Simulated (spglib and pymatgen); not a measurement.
Simulated powder pattern, Cu Kα1, λ = 1.54056 Å (kinematic, ideal powder, no thermal factors, no anomalous dispersion; the 14 strongest lines at most, above 1 %, up to 2θ = 90°):

```csv
2θ (°),I/Imax (%)
12.34,26
24.85,52
30.56,64
33.05,100
39.76,19
43.77,33
49.22,16
50.98,16
55.87,13
55.92,42
63.62,10
72.22,11
73.55,12
89.74,12
```

### Question
To which candidate does the pattern belong?
A) LaGd3(BrO)4, Amm2 (No. 38), a = 3.9511 Å, b = 7.9067 Å, c = 17.0099 Å, α = β = γ = 90.00°
B) LaGd(ClO)2, P4mm (No. 99), a = b = 4.0459 Å, c = 6.9177 Å, α = β = γ = 90.00°
C) La4Br3ClO4, Amm2 (No. 38), a = 4.1585 Å, b = 8.3190 Å, c = 14.8937 Å, α = β = γ = 90.00°
D) La4BrCl3O4, P4mm (No. 99), a = b = 4.1331 Å, c = 14.3362 Å, α = β = γ = 90.00°

### Answer
D, La4BrCl3O4, P4mm (No. 99), a = b = 4.1331 Å, c = 14.3362 Å, α = β = γ = 90.00°

Other candidates: LaGd(ClO)2, DFT-relaxed, Materials Project mp-1222800; LaGd3(BrO)4, DFT-relaxed, Materials Project mp-1222951; La4Br3ClO4, DFT-relaxed, Materials Project mp-1223049.

Coordinates from mp-1223072 of the Materials Project (computed, not measured). Analysis: spglib and pymatgen, 0.01 Å.
